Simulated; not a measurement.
A set of cells, compared by their band gap.

Cell A: TiO2 (anatase, I4₁/amd), 48 atoms in the cell, the relaxed perfect crystal repeated, atoms not moved again; spin state with PBE: run without spin, k-point mesh 3×3×4 on the run's own vectors.

Cell B: a supercell of 48 sites of TiO2 (anatase, I4₁/amd) with Ag off the lattice sites (4 O at 2.20–2.22 Å); an odd number of electrons; spin state with PBE: no moments, k-point mesh 3×3×4.
```yaml
crystal:
  lattice:
    - [11.08808, 0.02091, 0.00000]
    - [5.86419, 9.41049, 0.00000]
    - [-8.47614, -4.71570, 5.37246]
  atoms:
    - { symbol: Ti, position: [0.00933, 0.00971, 0.01935] }
    - { symbol: Ti, position: [0.37721, 0.12708, 0.24954] }
    - { symbol: O, position: [0.47890, 0.22902, 0.25006] }
    - { symbol: O, position: [0.10259, 0.09851, 0.99560] }
    - { symbol: O, position: [0.40108, 0.39712, 0.00454] }
    - { symbol: O, position: [0.27337, 0.03904, 0.26554] }
    - { symbol: Ti, position: [0.99892, 0.99885, 0.49995] }
    - { symbol: Ti, position: [0.37233, 0.12234, 0.75039] }
    - { symbol: O, position: [0.46014, 0.22616, 0.73403] }
    - { symbol: O, position: [0.10194, 0.10183, 0.50001] }
    - { symbol: O, position: [0.39762, 0.39750, 0.50005] }
    - { symbol: O, position: [0.27048, 0.02061, 0.74993] }
    - { symbol: Ti, position: [0.99941, 0.49958, 0.99995] }
    - { symbol: Ti, position: [0.36996, 0.62340, 0.24716] }
    - { symbol: O, position: [0.44277, 0.72833, 0.21490] }
    - { symbol: O, position: [0.10208, 0.60216, 0.00001] }
    - { symbol: O, position: [0.39694, 0.89688, 0.00001] }
    - { symbol: O, position: [0.27091, 0.52132, 0.24973] }
    - { symbol: Ti, position: [0.00963, 0.49008, 0.49992] }
    - { symbol: Ti, position: [0.37757, 0.62758, 0.75045] }
    - { symbol: O, position: [0.47901, 0.72879, 0.74997] }
    - { symbol: O, position: [0.10275, 0.60687, 0.50402] }
    - { symbol: O, position: [0.40105, 0.89662, 0.50407] }
    - { symbol: O, position: [0.27348, 0.50789, 0.73448] }
    - { symbol: Ti, position: [0.49984, 0.99977, 0.00000] }
    - { symbol: Ti, position: [0.87208, 0.12191, 0.24965] }
    - { symbol: O, position: [0.99207, 0.22611, 0.26598] }
    - { symbol: O, position: [0.60266, 0.10260, 0.00002] }
    - { symbol: O, position: [0.89720, 0.39727, 0.99997] }
    - { symbol: O, position: [0.77075, 0.02050, 0.25006] }
    - { symbol: Ti, position: [0.49025, 0.00962, 0.50005] }
    - { symbol: Ti, position: [0.87599, 0.12870, 0.75238] }
    - { symbol: O, position: [0.97803, 0.22824, 0.75007] }
    - { symbol: O, position: [0.60281, 0.09847, 0.49581] }
    - { symbol: O, position: [0.89271, 0.39690, 0.49614] }
    - { symbol: O, position: [0.77145, 0.05661, 0.78465] }
    - { symbol: Ti, position: [0.49031, 0.49024, 0.98075] }
    - { symbol: Ti, position: [0.87633, 0.62356, 0.24760] }
    - { symbol: O, position: [0.97809, 0.72797, 0.24985] }
    - { symbol: O, position: [0.60292, 0.60693, 0.00439] }
    - { symbol: O, position: [0.89269, 0.89652, 0.99560] }
    - { symbol: O, position: [0.77179, 0.48706, 0.21543] }
    - { symbol: Ti, position: [0.50050, 0.50041, 0.50009] }
    - { symbol: Ti, position: [0.87632, 0.62282, 0.75292] }
    - { symbol: O, position: [0.01304, 0.72793, 0.78479] }
    - { symbol: O, position: [0.60311, 0.60303, 0.50006] }
    - { symbol: O, position: [0.89606, 0.89596, 0.49998] }
    - { symbol: O, position: [0.77155, 0.52121, 0.75031] }
    - { symbol: Ag, position: [0.74673, 0.74717, 0.49980] }
```

All numbers come from an electronic-structure code, plane waves with PAW, the program's default PAW set, cutoff 420 eV, 500 eV for r2SCAN. The structures are at rest with PBE, within the held lattices; other levels are single points on them. Neutral cells; Fermi-Dirac smearing of at most 0.05 eV in the solids, energies taken to zero width. The lattices are those relaxed with PBE, so at other levels the solids can be strained, which adds to the spread. Larger cells are relaxed from a start prepared with the learned potential CHGNet, on a coarser mesh till forces fall under 0.03 eV/Å, which some starts already meet. Cells are local rest points, mostly with their start's symmetry. Values are for these cell sizes. Spin-orbit coupling is left out. A dispersion term ran beside these levels; it doesn't touch the electrons. Gaps are highest filled to lowest empty Kohn-Sham level on the run's k-point mesh, states of defects and surfaces included; edges off the mesh make the true gap smaller, and under 0.08 eV counts as none; a gap is called direct where the least direct separation is within 0.02 eV of it.

Task: Give the band gap (eV) at the level r2SCAN, cell by cell.

Result: 
```csv
system,r2SCAN
A,2.54
B,none
```

With r2SCAN the value of A exceeds that of B by 2.54 eV.

Task: Does the picture change with the functional?

Result: 
```csv
system,PBE
A,2.16
B,none
```

With PBE the value of A exceeds that of B by 2.16 eV.
